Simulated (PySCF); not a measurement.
3-hydroxypropanenitrile (C₃H₅NO), SMILES N#CCCO.

Geometry: PBE0-D3(BJ)/def2-SVP. Other conformers were not sampled.

Two levels are set side by side: TDDFT-PBE/def2-SVPD (PySCF) and TDDFT-LC-ωPBE/def2-SVPD (PySCF). Vertical, same geometry. The lowest singlet is HOMO→LUMO 99 % with PBE and HOMO−1→LUMO+3 26 %, HOMO→LUMO 18 %, HOMO−2→LUMO+3 12 %, HOMO−1→LUMO+4 6 % with the other functional; states are paired by order. Differences are taken from unrounded values.

```tsv
quantity	TDDFT-PBE
lowest singlet excitation (eV)	6.38
lowest triplet excitation (TDA) (eV)	6.14
```

Question: These are the TDDFT-PBE values. What does TDDFT-LC-ωPBE give? (Estimate from the structure and the level; the computed values follow.)

Answer: 
| quantity | TDDFT-LC-ωPBE | TDDFT-PBE minus TDDFT-LC-ωPBE |
|---|---|---|
| lowest singlet excitation (eV) | 7.71 | -1.33 |
| lowest triplet excitation (TDA) (eV) | 6.24 | -0.10 |

Functionals without exact exchange tend to place singlet excitations lower, as here. Differences between two approximate levels are no errors against the true value.

Rough cost on one machine, each run with all the roots and properties that it gave: TDDFT-LC-ωPBE against TDDFT-PBE about 6 times.
